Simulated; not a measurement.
System: C$_{3}$H$_{8}$O, charge 0, singlet. C3H8O (propan-2-ol, SMILES C(O)(C)C).
B3LYP-D3(BJ)/def2-TZVP minimum from the program:
```xyz
12

O      0.0347     1.3712    -0.1556
C     -0.0020     0.0373     0.3642
H      0.8765     1.7719     0.0865
H      0.0091     0.0792     1.4623
C     -1.3197    -0.5631    -0.0881
C      1.1999    -0.7688    -0.1098
H     -1.3550    -0.6146    -1.1781
H      1.2108    -0.8247    -1.2002
H     -2.1540     0.0500     0.2534
H      2.1353    -0.3089     0.2197
H     -1.4404    -1.5708     0.3127
H      1.1710    -1.7843     0.2909
```
Charge 0, spin multiplicity 1.

Atomisation energy term by term, kcal/mol (programs: the program). Open shells are spin-unrestricted; no spin-orbit coupling. Cores are frozen in correlated methods. Rows without X2C or -DK are non-relativistic. CBS(X,Y): correlation extrapolated as X^-3, Hartree-Fock from the larger set. A bracket is a step between two methods taken in the basis named. 'core' is core correlation in cc-pwCVTZ, 'X2C' scalar relativity in cc-pVTZ-DK, both at CCSD(T). Where a partner has so few electrons that a lower coupled-cluster level is exact, that level stands in.

```json
[
 {"term": "Hartree-Fock", "basis": "cc-pVQZ", "kcal/mol": "823.33"},
 {"term": "CCSD correlation", "basis": "CBS(cc-pVTZ,cc-pVQZ)", "kcal/mol": "269.04"},
 {"term": "(T)", "basis": "CBS(cc-pVTZ,cc-pVQZ)", "kcal/mol": "14.92"},
 {"term": "CCSDT(Q) - CCSD(T)", "basis": "cc-pVDZ", "kcal/mol": "0.58"},
 {"term": "core correlation", "basis": "cc-pwCVTZ", "kcal/mol": "3.74"},
 {"term": "scalar relativity", "basis": "X2C, cc-pVTZ-DK", "kcal/mol": "-0.83"},
 {"term": "minus zero-point energy", "basis": "B3LYP-D3(BJ)/def2-TZVP, harmonic", "kcal/mol": "-67.53"},
 {"term": "sum: D0", "basis": "", "kcal/mol": "1043.2"}
]
```
